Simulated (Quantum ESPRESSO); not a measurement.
AlTlO2 (changed cell): field gradients at the nuclei

```
AlTlO2
1.0
    0.00000     4.06293     4.00229
    4.06293     0.00000     4.00229
    4.06293     4.06293     0.00000
Al Tl O
2 2 4
Direct
  0.25000   0.25000   0.25000
  0.00000   0.00000   0.00000
  0.75000   0.75000   0.75000
  0.50000   0.50000   0.50000
  0.12500   0.12500   0.12500
  0.62500   0.12500   0.12500
  0.12500   0.12500   0.62500
  0.12500   0.62500   0.12500
```
The cell was made here from a computed Materials Project entry: strained by -1 % along the cube axis and by +0.5 % across it, atoms relaxed (PBE without dispersion, pw.x of a modified build of Quantum ESPRESSO, symmetry kept). The parent is AlTlO2 in Fd-3m; whether this form has been observed was not checked. Stability against distortions was not tested.

Principal values are ordered |Vxx| ≤ |Vyy| ≤ |Vzz|, η = (Vxx − Vyy)/Vzz, and C_Q = eQVzz/h is given by its size. Cores are frozen. Against all-electron runs on small test molecules, this scheme's |Vzz| missed by −2 to +6 % on O. Tl had no test against all-electron runs. Spin–orbit coupling is left out, a limit on Tl.

Quadrupole moments taken as inputs (sizes, barn, from the tables of PySCF and pymatgen): ²⁷Al 0.1466, ¹⁷O 0.0256.

Q: What do the calculations give at each independent site (field gradients by PBE PAW (JTH datasets; density from pw.x of Quantum ESPRESSO, gradients reconstructed from it by a script), 22.5 Ha, k-mesh 5×5×5 through Γ)?

A: 
```tsv
site	site symmetry	Vzz (10²¹ V/m²)	η_Q	∣C_Q∣ (MHz)
Al (atoms 1, 2)	-4m2	under 0.2	–	under 0.69 (²⁷Al)
Tl (atoms 3, 4)	-4m2	-0.66	0.00	–
O (atoms 5, 6, 7, 8)	2/m	2.12	0.17	1.31 (¹⁷O)
```
